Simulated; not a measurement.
Parameter sweep on TaC (P6/mmm, 6 atoms in the cell)

```
TaC
1.0
    5.73507     0.00000     0.00000
   -2.86754     4.96671     0.00000
    0.00000     0.00000     4.62771
Ta C
3 3
Direct
  0.50000   0.00000   0.00000
  0.50000   0.50000   0.00000
  0.00000   0.50000   0.00000
  0.00000   0.00000   0.00000
  0.33333   0.66667   0.50000
  0.66667   0.33333   0.50000
```

Base run A: PBEsol, default PAW files made with PBE, self-consistent single point.

Its settings: kpoints.mp_grid.grid = 4 4 4; hamiltonian.xc = pbesol; hamiltonian.pseudopotentials = {kind: paw} (the program's default PAW files); scf.occupations.method = methfessel_paxton; scf.occupations.width = 0.0073 Ry.

The starting cell was generated: these elements placed on a structure prototype, without a prior relaxation; it need not be a known phase or ordering of this composition. Its lattice was rescaled by a random factor within 2.5 % of one. Spin polarisation is off. In the base run, with a pressure of about -36 GPa the cell is away from its equilibrium volume at this level. The program's pressure includes its estimate of the finite-basis (Pulay) stress. Without a gap this mesh is coarse (it stands for a supercell whose shortest vector is 19 Å).

ΔF is the free energy per atom less that of run A. 

```tsv
run	scf.occupations.width	ΔF (meV/atom)	pressure (GPa)	TS (meV/atom)
A	0.0073 Ry	0.00	-35.93	-0.2
B	0.0001 Ry	-0.18	-35.96	0.0
C	0.0007 Ry	-0.18	-35.96	0.0
D	0.0018 Ry	-0.10	-35.95	-0.1
E	0.0037 Ry	-0.02	-35.94	0.0
F	0.011 Ry	0.03	-35.96	0.2
G	0.0147 Ry	-0.13	-35.97	0.8
H	0.022 Ry	-0.66	-35.95	2.0
I	0.0367 Ry	-1.02	-35.98	-3.4
J	0.0588 Ry	5.3	-36.10	-28.0
```

Run F against A: The free energy hardly moves (within 1 meV/atom) and the pressure hardly changes (-35.93 to -35.96 GPa).

Run D against A: The free energy is nearly the same (within 1 meV/atom) and the pressure stays near -35.95 GPa while the zz stress (positive for compression) goes from -47.20 to -47.67 GPa.

Keys are those of the program.
